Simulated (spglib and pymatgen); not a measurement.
Here is the system:

```
CELL_PARAMETERS angstrom
      1.67836     0.96900     5.92203
     -1.67836     0.96900     5.92203
      0.00000    -1.93801     5.92203
ATOMIC_POSITIONS crystal
  Sr 0.00000 0.00000 0.00000
  Hf 0.50000 0.50000 0.50000
  N  0.23263 0.23263 0.23263
  N  0.76737 0.76737 0.76737
```

**Question.** Reduce this cell to its standard setting and name the space group.

**Answer.** Trigonal, point group -3m, Pearson symbol hR4; the primitive cell holds 4 atoms. Sites, in one of the equivalent choices of origin:

Space group R-3m, hexagonal axes (No. 166); a = 3.3567 Å, b = 3.3567 Å, c = 17.7661 Å, α = 90.00°, β = 90.00°, γ = 120.00°

```csv
atom,site,symmetry,x,y,z
Sr,3a,-3m,0.0000,0.0000,0.0000
Hf,3b,-3m,0.0000,0.0000,0.5000
N,6c,3m,0.0000,0.0000,0.2326
```

The structure is the DFT-relaxed one (GGA, GGA+U or r2SCAN) of Materials Project entry mp-9383. By spglib and pymatgen, symprec 0.01 Å.
